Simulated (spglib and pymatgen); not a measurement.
Simulated powder pattern, Cu Kα, λ = 1.54184 Å (kinematic, ideal powder, no thermal factors, no anomalous dispersion; the 14 strongest lines at most, above 1 %, up to 2θ = 90°):

```tsv
2θ (°)	I/Imax (%)
15.07	51
16.41	38
17.78	29
20.85	32
24.27	100
27.14	79
27.48	31
27.82	24
30.40	39
30.90	28
33.34	24
35.55	23
35.62	17
48.96	17
```

Which structure gives this pattern?
(A) Nb2Si2SO12, Cc (No. 9), a = 15.4831 Å, b = 8.9227 Å, c = 9.2841 Å, α = γ = 90.00°, β = 124.41°
(B) K4Nb2Si8O23, P-1 (No. 2), a = 6.8826 Å, b = 7.9634 Å, c = 11.1633 Å, α = 75.92°, β = 89.20°, γ = 72.08°
(C) K2TaNbO6, Fm-3m (No. 225), a = b = c = 8.0889 Å, α = β = γ = 90.00°
(D) KNaNb2O6, Pm (No. 6), a = 4.0838 Å, b = 4.0025 Å, c = 8.1627 Å, α = γ = 90.00°, β = 90.39°

B, K4Nb2Si8O23, P-1 (No. 2), a = 6.8826 Å, b = 7.9634 Å, c = 11.1633 Å, α = 75.92°, β = 89.20°, γ = 72.08°

Other candidates: K2TaNbO6, DFT-relaxed, Materials Project mp-1207114; Nb2Si2SO12, DFT-relaxed, Materials Project mp-2715784; KNaNb2O6, DFT-relaxed, Materials Project mp-1223364.

Structure: Materials Project mp-542100, relaxed with DFT. Analysis: spglib and pymatgen, 0.01 Å.
